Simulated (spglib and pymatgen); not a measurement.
This cell was written in a non-standard basis with a shifted origin.

```xyz
20
Lattice="-7.4909 1.8307 1.0501 1.0611 5.1754 -1.4532 -7.4882 5.7285 -5.7258" Properties=species:S:1:pos:R:3 pbc="T T T"
Mn    -5.0454     7.4089    -4.6886
Mn    -8.7908     8.3242    -4.1636
Mn    -1.3013     4.5446    -1.8257
Mn    -5.0467     5.4599    -1.3007
O    -12.1482    10.3671    -5.2131
O     -3.1094     5.3784    -1.7583
O     -9.0203     9.6026    -5.6516
O     -9.0178     6.7620    -5.4365
O    -10.7614     8.3655    -3.8736
O     -5.2620     3.6447    -2.0490
O     -9.6249     4.7110    -1.4374
O     -6.8202     8.2829    -4.4535
O     -6.9840     5.5415    -0.8430
O    -13.3808     7.8283    -4.8249
O     -8.5614     7.0458    -2.6755
O     -5.4335     6.2813    -3.1140
Pr    -7.5074     3.2222    -0.5334
Pr    -3.6471     2.5223    -0.6148
Pr    -7.4851     5.2732    -3.9500
Pr   -11.1576     6.1998    -2.9239
```

### Question
Determine the space group and list the independent atoms.

### Answer
Orthorhombic, point group mmm, Pearson symbol oP20; the primitive cell holds 20 atoms. Sites, in one of the equivalent choices of origin:

Space group Pnma (No. 62); a = 5.5753 Å, b = 7.7825 Å, c = 5.4793 Å, α = 90.00°, β = 90.00°, γ = 90.00°

```tsv
atom	site	symmetry	x	y	z
Pr	4c	.m.	0.0444	0.2500	0.9901
Mn	4b	-1	0.0000	0.0000	0.5000
O	8d	1	0.2101	0.5412	0.2157
O	4c	.m.	0.4843	0.2500	0.0766
```

The structure is the DFT-relaxed one (GGA, GGA+U or r2SCAN) of Materials Project entry mp-22564. Worked out with spglib and pymatgen to 0.01 Å.
